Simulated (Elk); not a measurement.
Elk run on LaIn (Cm, 2 atoms in the cell): self-consistent single point.

Computed with PBEsol, all-electron FP-LAPW, Elk's shipped species files, APW+lo basis with extra local orbitals (Elk).

The change in words: lattice scaled by 0.98. Reference geometry:
```
LaIn
1.0
    3.95408     0.00000     0.00000
    0.00000     3.95408     0.00000
    0.00000     0.00000     3.95408
La In
1 1
Cartesian
  1.98811   1.96611   1.99521
 -0.01107   0.01093  -0.01817
```

Reference input (self-consistent single point, DFT, PBEsol, all-electron FP-LAPW, Elk's shipped species files, APW+lo basis with extra local orbitals): xctype = 22; rgkmax = 8; swidth = 0.00367493 Ha; ngridk = 6 6 6; tforce = true; gmaxvr = 18 1/bohr; lmaxapw = 10; lmaxo = 8; nxlo = 2; lorbcnd = true; lradstp = 2; nrmtscf = 2. This run's input differs from it in these lines:

```diff
@@ -43,5 +43,5 @@
 avec
-    7.4721282749    0.0000000000    0.0000000000
-    0.0000000000    7.4721282749    0.0000000000
-    0.0000000000    0.0000000000    7.4721282749
+    7.3226849535    0.0000000000    0.0000000000
+    0.0000000000    7.3226849535    0.0000000000
+    0.0000000000    0.0000000000    7.3226849535
```

Log, with long lists cut:

```
│ Self-consistent loop started │
│ Loop number : 1 │
 total energy                :     -14383.2568713
│ Loop number : 2 │
 total energy                :     -14383.2689074
RMS change in Kohn-Sham potential (target) :   0.7523625249E-01 (  0.1000000000E-05)
Absolute change in total energy (target)   :   0.1203609854E-01 (  0.1000000000E-03)
│ Loop number : 3 │
 total energy                :     -14383.1533954
RMS change in Kohn-Sham potential (target) :   0.7344933031E-01 (  0.1000000000E-05)
Absolute change in total energy (target)   :   0.1125029732     (  0.1000000000E-03)
│ Loop number : 4 │
   [... lines left out ...]
Absolute change in total energy (target)   :   0.3731248653E-03 (  0.1000000000E-03)
│ Loop number : 14 │
 total energy                :     -14375.0532258
RMS change in Kohn-Sham potential (target) :   0.7469259501E-07 (  0.1000000000E-05)
Absolute change in total energy (target)   :   0.1007334322E-03 (  0.1000000000E-03)
│ Loop number : 15 │
 total energy                :     -14375.0532251
RMS change in Kohn-Sham potential (target) :   0.2762321224E-07 (  0.1000000000E-05)
Absolute change in total energy (target)   :   0.2589647011E-04 (  0.1000000000E-03)
Convergence targets achieved

│ Loop number : 16 │

Energies :
 Fermi                       :     0.307421570819
 total energy                :     -14375.0532270

Density of states at Fermi energy :    37.99823307
 (states/Hartree/unit cell)

Estimated indirect band gap :   0.1514578459E-02
 from k-point      4 to k-point     93
Estimated direct band gap   :   0.1695049022E-01
 at k-point     22

Charges :
 core                        :    76.00000000
 valence                     :    30.00000000
 interstitial                :    3.950400375
 muffin-tins (core leakage)
  species :    1 (La)
   atom    1                 :    54.61015030     (  0.2242670035E-03)
  species :    2 (In)
   atom    1                 :    47.43944932     (  0.1308697815E-03)
 total in muffin-tins        :    102.0495996
   [... lines left out ...]
   total force               :    -0.00115098    0.00113538   -0.00188538
   total magnitude           :     0.00248365
 species :    2 (In)
  atom :    1
   Hellmann-Feynman          :    -0.02233694    0.02203782   -0.03661817
   IBS                       :     0.02348792   -0.02317320    0.03850355
   total force               :     0.00115098   -0.00113538    0.00188538
   total magnitude           :     0.00248365
```

The run converged in 16 iterations. The count includes the last loop, which Elk runs after its targets are met. Against the reference run the free energy goes down by 8.1 meV/atom.

The starting cell comes from a database of computed structures (which also holds hypothetical and non-ambient phases and stackings), without a prior relaxation at this level. Its atoms were displaced at random from the sites of space group no. 221. For this run, on top of that: lattice scaled by 0.98. Values depend on the basis (sphere radii, cutoffs, local orbitals), which need not be converged. The log's line on a gap gives a spacing of levels on this mesh, which the program prints for metals too.

Cost on one core of a shared machine: roughly 10 min.
